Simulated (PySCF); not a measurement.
PySCF job for GeHF2Br, SMILES [Br][GeH]([F])[F], TDDFT-B3LYP/def2-SVPD. Geometry optimised at B3LYP-D3(BJ)/def2-SVP. The structure was generated by enumeration, and PubChem lists no compound with its InChIKey, so it may never have been made.

```python
import numpy as np
from pyscf import gto, scf, dft, tdscf

mol = gto.M(
    atom='''
    Ge   -0.76867734    0.29969103   -0.00000000
    F    -1.45773882   -0.49685415    1.37008187
    F    -1.45773883   -0.49685415   -1.37008186
    Br    1.48583225   -0.06914304   -0.00000000
    H    -1.16715484    1.77326813   -0.00000000
    ''',
    basis='def2-SVPD',
    charge=0,
    spin=0,
    symmetry=True,
    max_memory=1600,
    verbose=4,
)
mf = dft.RKS(mol, xc='b3lyp').density_fit(auxbasis='def2-universal-jkfit')
mf.grids.level = 3
mf.conv_tol = 1e-9
mf.max_cycle = 100
mf.kernel()
mf.grids = dft.Grids(mol).set(level=1).build(with_non0tab=True)  # coarser grid for the response kernel
td = tdscf.TDDFT(mf)
td.singlet = True
td.nstates = 10
td.conv_tol = 1e-4
td.positive_eig_threshold = 1e-6
td.kernel(x0=td.get_init_guess(mf, 15))
td.analyze()
tt = tdscf.TDA(mf)
tt.singlet = False
tt.nstates = 4
tt.conv_tol = 1e-4
tt.positive_eig_threshold = 1e-6
tt.kernel(x0=tt.get_init_guess(mf, 9))
tt.analyze(verbose=3)
```

Log of the run:

```
PySCF version 2.14.0

[INPUT] verbose = 4
[INPUT] num. atoms = 5
[INPUT] num. electrons = 86
[INPUT] charge = 0
[INPUT] spin (= nelec alpha-beta = 2S) = 0
[INPUT] symmetry True subgroup None
[INPUT] Mole.unit = angstrom
[INPUT] Symbol           X                Y                Z      unit          X                Y                Z       unit  Magmom
[INPUT]  1 Ge    -0.768677340000   0.299691030000   0.000000000000 AA   -1.452589650759   0.566333968689   0.000000000000 Bohr   0.0
[INPUT]  2 F     -1.457738820000  -0.496854150000   1.370081870000 AA   -2.754727130947  -0.938918267354   2.589079502532 Bohr   0.0
[INPUT]  3 F     -1.457738830000  -0.496854150000  -1.370081860000 AA   -2.754727149844  -0.938918267354  -2.589079483635 Bohr   0.0
[INPUT]  4 Br     1.485832250000  -0.069143040000   0.000000000000 AA    2.807816019546  -0.130661409020   0.000000000000 Bohr   0.0
[INPUT]  5 H     -1.167154840000   1.773268130000   0.000000000000 AA   -2.205602992561   3.350991111120   0.000000000000 Bohr   0.0

nuclear repulsion = 573.657829956629
point group symmetry = Cs
symmetry origin: [ 3.95524063e-09 -2.19735579e-10  1.97762034e-09]
symmetry axis x: [ 1.00000000e+00 -2.28134045e-10 -7.73435073e-11]
symmetry axis y: [-2.28134045e-10 -1.00000000e+00 -1.93087987e-09]
symmetry axis z: [ 7.73435068e-11 -1.93087989e-09  1.00000000e+00]
num. orbitals of irrep A' = 83
num. orbitals of irrep A" = 50
number of shells = 51
number of NR pGTOs = 239
number of NR cGTOs = 133
basis = def2-SVPD
ecp = {}


[settings echo left out]
init E= -4849.41151799566
HOMO (A') = -0.335345107765313  LUMO (A') = -0.0769191833630081  gap/eV = 7.03213
cycle= 1 E= -4850.78153007112  delta_E= -1.37  |g|= 0.913  |ddm|= 2.78
HOMO (A") = -0.300435408894216  LUMO (A') = -0.09579012594447  gap/eV = 5.56868
cycle= 2 E= -4850.42513730955  delta_E= 0.356  |g|= 1.75  |ddm|= 2.29
HOMO (A') = -0.326809636411241  LUMO (A') = -0.0764930150511973  gap/eV = 6.81146
cycle= 3 E= -4850.91735278883  delta_E= -0.492  |g|= 0.138  |ddm|= 1.42
HOMO (A') = -0.336083925076322  LUMO (A') = -0.0696152280263966  gap/eV = 7.25098
cycle= 4 E= -4850.92005424231  delta_E= -0.0027  |g|= 0.0524  |ddm|= 0.198
HOMO (A') = -0.333293252753857  LUMO (A') = -0.0701613395120315  gap/eV = 7.16018
cycle= 5 E= -4850.92048053246  delta_E= -0.000426  |g|= 0.0118  |ddm|= 0.0539
HOMO (A') = -0.333927707727017  LUMO (A') = -0.0699159314191191  gap/eV = 7.18413
cycle= 6 E= -4850.92049781392  delta_E= -1.73e-05  |g|= 0.00219  |ddm|= 0.0128
HOMO (A') = -0.333526234787668  LUMO (A') = -0.06989174922936  gap/eV = 7.17386
cycle= 7 E= -4850.92049927829  delta_E= -1.46e-06  |g|= 0.000343  |ddm|= 0.00381
HOMO (A') = -0.333572519075331  LUMO (A') = -0.069899258178054  gap/eV = 7.17491
cycle= 8 E= -4850.92049930877  delta_E= -3.05e-08  |g|= 5.33e-05  |ddm|= 0.00056
HOMO (A') = -0.333568724741422  LUMO (A') = -0.0698969538919583  gap/eV = 7.17487
cycle= 9 E= -4850.92049930936  delta_E= -5.91e-10  |g|= 1.59e-05  |ddm|= 7.84e-05
HOMO (A') = -0.333572964521124  LUMO (A') = -0.0698993709901408  gap/eV = 7.17492
Extra cycle  E= -4850.92049930932  delta_E= 3.46e-11  |g|= 2.09e-05  |ddm|= 4.29e-05
converged SCF energy = -4850.92049930932
tot grids = 27824
Overwritten attributes  positive_eig_threshold  of <class 'pyscf.tdscf.rks.TDDFT'>


******** <class 'pyscf.tdscf.rks.TDDFT'> for <class 'pyscf.df.df_jk.DFSymAdaptedRKS'> ********
nstates = 10 singlet
deg_eia_thresh = 1.000e-03
wfnsym = None
conv_tol = 0.0001
eigh lindep = 1e-12
eigh level_shift = 0
eigh max_cycle = 100


Excitation energies (eV)
[6.04810211 6.05290044 7.4121208  7.51863679 7.72872004 7.81943306
 8.38182111 8.40695278 8.4108172  8.53302023]

** Singlet excitation energies and oscillator strengths **
Excited State   1:   A'      6.04810 eV    205.00 nm  f=0.0150
      43 -> 44       -0.70378
Excited State   2:   A"      6.05290 eV    204.83 nm  f=0.0091
      42 -> 44       -0.70511
Excited State   3:   A"      7.41212 eV    167.27 nm  f=0.0005
      43 -> 45       -0.70450
Excited State   4:   A'      7.51864 eV    164.90 nm  f=0.0079
      41 -> 44        0.33231
      42 -> 45        0.61630
Excited State   5:   A'      7.72872 eV    160.42 nm  f=0.0245
      41 -> 44       -0.37088
      42 -> 45        0.14229
      43 -> 46        0.57555
Excited State   6:   A"      7.81943 eV    158.56 nm  f=0.0008
      42 -> 46        0.70123
Excited State   7:   A'      8.38182 eV    147.92 nm  f=0.1001
      41 -> 44       -0.14593
      43 -> 47        0.67132
Excited State   8:   A"      8.40695 eV    147.48 nm  f=0.0724
      42 -> 47       -0.69935
Excited State   9:   A'      8.41082 eV    147.41 nm  f=0.2808
      37 -> 44        0.13409
      40 -> 44       -0.32356
      41 -> 44       -0.37652
      41 -> 46       -0.11525
      42 -> 45        0.21508
      43 -> 46       -0.33124
      43 -> 47       -0.20116
Excited State  10:   A"      8.53302 eV    145.30 nm  f=0.0100
      39 -> 44        0.68656

** Transition electric dipole moments (AU) **
state          X           Y           Z        Dip. S.      Osc.
  1         0.0060     -0.3185      0.0000      0.1015      0.0150
  2         0.0000     -0.0000     -0.2484      0.0617      0.0091
  3        -0.0000     -0.0000      0.0535      0.0029      0.0005
  4         0.1763     -0.1084      0.0000      0.0428      0.0079
  5        -0.3226      0.1592     -0.0000      0.1294      0.0245
  6        -0.0000      0.0000     -0.0658      0.0043      0.0008
  7        -0.1278      0.6864      0.0000      0.4874      0.1001
  8         0.0000     -0.0000     -0.5929      0.3515      0.0724
  9        -1.0687      0.4699     -0.0000      1.3629      0.2808
 10        -0.0000     -0.0000     -0.2192      0.0481      0.0100

** Transition velocity dipole moments (imaginary part, AU) **
state          X           Y           Z        Dip. S.      Osc.
  1         0.0006     -0.0740      0.0000      0.0055      0.0164
  2        -0.0000     -0.0000     -0.0581      0.0034      0.0101
  3        -0.0000     -0.0000      0.0155      0.0002      0.0006
  4         0.0490     -0.0314      0.0000      0.0034      0.0082
  5        -0.0927      0.0464      0.0000      0.0108      0.0252
  6        -0.0000     -0.0000     -0.0201      0.0004      0.0009
  7        -0.0390      0.2108      0.0000      0.0460      0.0995
  8         0.0000      0.0000     -0.1809      0.0327      0.0706
  9        -0.3307      0.1501      0.0000      0.1319      0.2845
 10         0.0000      0.0000     -0.0711      0.0051      0.0107

** Transition magnetic dipole moments (imaginary part, AU) **
state          X           Y           Z
  1        -0.0000     -0.0000     -0.2179
  2         0.0376      0.1526     -0.0000
  3        -0.3766     -0.3429      0.0000
  4        -0.0000      0.0000     -0.1998
  5         0.0000      0.0000      0.3923
  6         0.0529     -0.0529     -0.0000
  7        -0.0000      0.0000     -0.8752
  8        -0.0506     -0.6923      0.0000
  9        -0.0000      0.0000      0.0980
 10        -0.2526     -0.0377      0.0000
Overwritten attributes  positive_eig_threshold  of <class 'pyscf.tdscf.rks.TDA'>


******** <class 'pyscf.tdscf.rks.TDA'> for <class 'pyscf.df.df_jk.DFSymAdaptedRKS'> ********
nstates = 4 triplet
deg_eia_thresh = 1.000e-03
wfnsym = None
conv_tol = 0.0001
eigh lindep = 1e-12
eigh level_shift = 0
eigh max_cycle = 100


Excitation energies (eV)
[5.52019563 5.56724114 6.63827803 7.20059909]

** Triplet excitation energies and oscillator strengths **
Excited State   1:   A'      5.52020 eV    224.60 nm  f=0.0000
Excited State   2:   A"      5.56724 eV    222.70 nm  f=0.0000
Excited State   3:   A'      6.63828 eV    186.77 nm  f=0.0000
Excited State   4:   A'      7.20060 eV    172.19 nm  f=0.0000
```

The run converged.
